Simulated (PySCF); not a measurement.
Gas-phase reaction: 2 AlF3.NH3 + 4 N ⇌ Al2F6 + 3 N2H2

Computed with PySCF and rigid-rotor harmonic-oscillator thermochemistry at 1 bar. † marks an energy on the PBE0/def2-TZVP geometry and frequencies; other levels use their own. MP2 and CCSD(T) freeze the core. Open shells (unrestricted): N (multiplicity 4); the rest are closed-shell singlets. Adducts (AlF3.NH3) have no counterpoise correction, and HF, PBE, BLYP, B3LYP and PBE0 lack dispersion. AlF3.NH3: computed as isolated molecules; such fragments, hydroxides, amides, oligomers or adducts are transient or little studied in the gas. MP2 isn't extrapolated to the basis-set limit. CCSD(T) isn't extrapolated to the basis-set limit. Warning, point group unlike the PBE0 one: AlF3.NH3 (PBE/def2-SVP).

```json
[
 {"level": "CCSD(T)/def2-SVP†", "ΔH°(298 K), kJ": "(withheld)"},
 {"level": "HF/def2-TZVP†", "ΔH°(298 K), kJ": "-63"},
 {"level": "MP2/def2-SVP†", "ΔH°(298 K), kJ": "(withheld)"},
 {"level": "MP2/def2-TZVPP†", "ΔH°(298 K), kJ": "-1024"},
 {"level": "PBE/def2-SVP", "ΔH°(298 K), kJ": "-1309"},
 {"level": "r2SCAN/def2-TZVP†", "ΔH°(298 K), kJ": "(withheld)"},
 {"level": "LDA/def2-TZVP†", "ΔH°(298 K), kJ": "-1479"}
]
```

### Question
Complete the blanks.

### Answer

- CCSD(T)/def2-SVP†, ΔH°(298 K), kJ: -921
- MP2/def2-SVP†, ΔH°(298 K), kJ: -950
- r2SCAN/def2-TZVP†, ΔH°(298 K), kJ: -1027
